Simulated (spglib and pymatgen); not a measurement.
**Cs3(FeS2)2 in Pnma**

Space group Pnma (No. 62); a = 7.6310 Å, b = 11.2529 Å, c = 13.0481 Å, α = β = γ = 90.00°

| atom | site | symmetry | x | y | z |
|---|---|---|---|---|---|
| Cs | 4c | .m. | 0.0116 | 0.2500 | 0.9469 |
| Cs | 8d | 1 | 0.1083 | 0.0291 | 0.2123 |
| Fe | 8d | 1 | 0.0081 | 0.6327 | 0.4932 |
| S | 4c | .m. | 0.0456 | 0.2500 | 0.6487 |
| S | 4c | .m. | 0.4001 | 0.2500 | 0.1282 |
| S | 8d | 1 | 0.2273 | 0.0117 | 0.4635 |

Task: Decompose the zone-centre vibrations into irreducible representations and say which are IR or Raman active.

Result: Point group mmm, 36 atoms in the primitive cell, 108 modes. Γ = 15Ag + 12B1g + 15B2g + 12B3g + 12Au + 15B1u + 12B2u + 15B3u. Acoustic: B1u + B2u + B3u. IR active: 14B1u + 11B2u + 14B3u. Raman active: 15Ag + 12B1g + 15B2g + 12B3g. Silent: 12Au. (Labels as in phonopy's character tables, standard setting.)

Task: Which tensor components does the point group allow?

Result: 
```
Quantity                                                                                Value
------------------------  -------------------------------------------------------------------
Point group                                                                               mmm
Centre of inversion                                                                       yes
Chiral (Sohncke) group                                                                     no
Spontaneous polarisation                                                            forbidden
Dielectric tensor                                       3 independent; non-zero ε11, ε22, ε33
Piezoelectric tensor                                                                 all zero
Elastic tensor            9 independent; non-zero C11, C12, C13, C22, C23, C33, C44, C55, C66
```

(Cartesian frame: a along x, b in the xy plane; Voigt indices.)

Coordinates from mp-667308 of the Materials Project (computed, not measured). Analysis: spglib and pymatgen, 0.01 Å.
